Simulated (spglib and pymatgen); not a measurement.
# BaCd$_{2}$ in Imma

Space group Imma (No. 74); a = 5.295 Å, b = 8.381 Å, c = 8.656 Å, α = β = γ = 90.00°

| atom | site | symmetry | x | y | z |
|---|---|---|---|---|---|
| Ba | 4e | mm2 | 0.0000 | 0.2500 | 0.4513 |
| Cd | 8h | m.. | 0.0000 | 0.5625 | 0.1641 |

Q: Expand the sites to the full conventional cell.

A: 12 atoms, in fractional coordinates:

| atom | x | y | z |
|---|---|---|---|
| Ba | 0.0000 | 0.2500 | 0.4513 |
| Ba | 0.0000 | 0.7500 | 0.5487 |
| Ba | 0.5000 | 0.2500 | 0.0487 |
| Ba | 0.5000 | 0.7500 | 0.9513 |
| Cd | 0.0000 | 0.0625 | 0.8359 |
| Cd | 0.0000 | 0.4375 | 0.8359 |
| Cd | 0.0000 | 0.5625 | 0.1641 |
| Cd | 0.0000 | 0.9375 | 0.1641 |
| Cd | 0.5000 | 0.0625 | 0.6641 |
| Cd | 0.5000 | 0.4375 | 0.6641 |
| Cd | 0.5000 | 0.5625 | 0.3359 |
| Cd | 0.5000 | 0.9375 | 0.3359 |

Coordinates from mp-11266 of the Materials Project (computed, not measured). By spglib and pymatgen, symprec 0.01 Å.
